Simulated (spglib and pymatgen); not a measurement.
An unreduced description of a crystal follows.

```
CELL_PARAMETERS angstrom
     -0.01893     5.61923     7.95249
     -5.60719    -0.04346     7.95249
      0.01353    -5.66268     0.00000
ATOMIC_POSITIONS crystal
  Co 0.03892 0.05237 0.46851
  Ir 0.53892 0.05237 0.96851
  Ir 0.03892 0.55237 0.96851
  Ir 0.53892 0.55237 0.46851
  O  0.71412 0.34367 0.92231
  O  0.27592 0.35177 0.50381
  O  0.28972 0.82937 0.43131
  O  0.83752 0.99557 0.25881
  O  0.70282 0.84947 0.83691
  O  0.21272 0.62907 0.12661
  O  0.86512 0.47567 0.81041
  O  0.80192 0.75297 0.43321
  O  0.24032 0.10917 0.67821
  O  0.37502 0.25527 0.10011
  O  0.78812 0.27537 0.50571
  O  0.36372 0.76107 0.01471
  Sr 0.78632 0.06487 0.75761
  Sr 0.77602 0.55647 0.16931
  Sr 0.30182 0.54827 0.76771
  Sr 0.29152 0.03987 0.17941
```

Question: Reduce this cell to its standard setting and name the space group.

Answer: Triclinic, point group -1, Pearson symbol aP20; the primitive cell holds 20 atoms. Sites, in one of the equivalent choices of origin:

Space group P-1 (No. 2); a = 5.6018 Å, b = 5.6627 Å, c = 7.9526 Å, α = 90.31°, β = 90.04°, γ = 90.14°

```json
[
 {"atom": "Sr", "site": "2i", "symmetry": "1", "x": "0.4959", "y": "0.5363", "z": "0.2412"},
 {"atom": "Sr", "site": "2i", "symmetry": "1", "x": "0.0125", "y": "0.0417", "z": "0.2401"},
 {"atom": "Co", "site": "1c", "symmetry": "-1", "x": "0.0000", "y": "0.5000", "z": "0.0000"},
 {"atom": "Ir", "site": "1f", "symmetry": "-1", "x": "0.5000", "y": "0.0000", "z": "0.5000"},
 {"atom": "Ir", "site": "1g", "symmetry": "-1", "x": "0.0000", "y": "0.5000", "z": "0.5000"},
 {"atom": "Ir", "site": "1d", "symmetry": "-1", "x": "0.5000", "y": "0.0000", "z": "0.0000"},
 {"atom": "O", "site": "2i", "symmetry": "1", "x": "0.2230", "y": "0.7880", "z": "0.0278"},
 {"atom": "O", "site": "2i", "symmetry": "1", "x": "0.2994", "y": "0.2983", "z": "0.4636"},
 {"atom": "O", "site": "2i", "symmetry": "1", "x": "0.2029", "y": "0.7955", "z": "0.4610"},
 {"atom": "O", "site": "2i", "symmetry": "1", "x": "0.2913", "y": "0.2786", "z": "0.0335"},
 {"atom": "O", "site": "2i", "symmetry": "1", "x": "0.4233", "y": "0.0157", "z": "0.7505"},
 {"atom": "O", "site": "2i", "symmetry": "1", "x": "0.0568", "y": "0.5083", "z": "0.7418"}
]
```

Coordinates from mp-1218568 of the Materials Project (computed, not measured). Worked out with spglib and pymatgen to 0.01 Å.
